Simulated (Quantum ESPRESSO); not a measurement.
## How field gradients follow strain in Cs2RbAsF6 (Fm-3m)

```yaml
crystal:
  lattice:
    - [0.00000, 4.79497, 4.79497]
    - [4.79497, 0.00000, 4.79497]
    - [4.79497, 4.79497, 0.00000]
  atoms:
    - { symbol: Cs, position: [0.75000, 0.75000, 0.75000] }
    - { symbol: Cs, position: [0.25000, 0.25000, 0.25000] }
    - { symbol: Rb, position: [0.50000, 0.50000, 0.50000] }
    - { symbol: As, position: [0.00000, 0.00000, 0.00000] }
    - { symbol: F, position: [0.78293, 0.21707, 0.21707] }
    - { symbol: F, position: [0.21707, 0.78293, 0.78293] }
    - { symbol: F, position: [0.21707, 0.78293, 0.21707] }
    - { symbol: F, position: [0.78293, 0.21707, 0.78293] }
    - { symbol: F, position: [0.21707, 0.21707, 0.78293] }
    - { symbol: F, position: [0.78293, 0.78293, 0.21707] }
```
Geometry: a computed entry of the Materials Project; it was not checked against measured cells. It is Cs2RbAsF6 in Fm-3m; whether this form has been observed was not checked. Stability against distortions was not tested.

Isotropic strain: all lattice vectors are scaled together, so the volume changes by about three times as much; fractional positions kept.

Method: field gradients by the PAW reconstruction of the field gradient on a scalar-relativistic PBE ground state (a modified build of Quantum ESPRESSO, JTH datasets), 22.5 Ha, k-mesh 4×4×4 through Γ. Values are those of the named site's first atom. Cores are frozen. Against all-electron runs on small test molecules, this scheme's |Vzz| missed by −8 % on As, −6 to +4 % (−29 % in KF) on F. Cs, Rb had no test against all-electron runs. Spin–orbit coupling is left out, a limit on Cs.

Unchanged cell: Vzz F (a.u.) = 0.726.

Problem. How do these values move along the path (lattice scale factor: 0.98, 1.02)?

Solution. 
| lattice scale factor | Vzz F (a.u.) |
|---|---|
| 0.98 | 0.658 |
| 1 | 0.726 |
| 1.02 | 0.790 |
